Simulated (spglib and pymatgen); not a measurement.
**ErSi: a form to analyse**

Space group Cmcm (No. 63); a = 4.220 Å, b = 10.414 Å, c = 3.787 Å, α = 90.00°, β = 90.00°, γ = 90.00°

```
atom  site  symmetry       x       y       z
----  ----  --------  ------  ------  ------
Er      4c       m2m  0.0000  0.1407  0.7500
Si      4c       m2m  0.0000  0.5770  0.2500
```

Question: Compute the powder pattern for Co Kα radiation (λ = 1.79026 Å).

Answer: Simulated powder pattern, Co Kα, λ = 1.79026 Å (kinematic, ideal powder, no thermal factors, no anomalous dispersion; the 30 strongest lines at most, above 1 %, up to 2θ = 90°):

```tsv
2θ (°)	I/Imax (%)	hkl
19.80	1.3	(020)
26.46	39	(110)
33.99	66	(021)
38.42	100	(111)
39.01	54	(130)
40.22	29	(040)
48.30	30	(131)
49.32	10	(041)
50.21	22	(200)
56.42	16	(002)
62.02	26	(221)
62.09	1.4	(060)
63.36	8.1	(112)
64.60	23	(151)
66.20	14	(240)
69.13	9.9	(061)
70.72	20	(132)
71.54	12	(042)
73.03	6.6	(241)
78.86	13	(202)
79.28	12	(170)
79.91	2.2	(310)
83.80	1.3	(260)
86.36	11	(311)
86.73	6.2	(330)
86.89	1.3	(080)
88.79	1.2	(062)
```

Coordinates from mp-378 of the Materials Project (computed, not measured). Worked out with spglib and pymatgen to 0.01 Å.
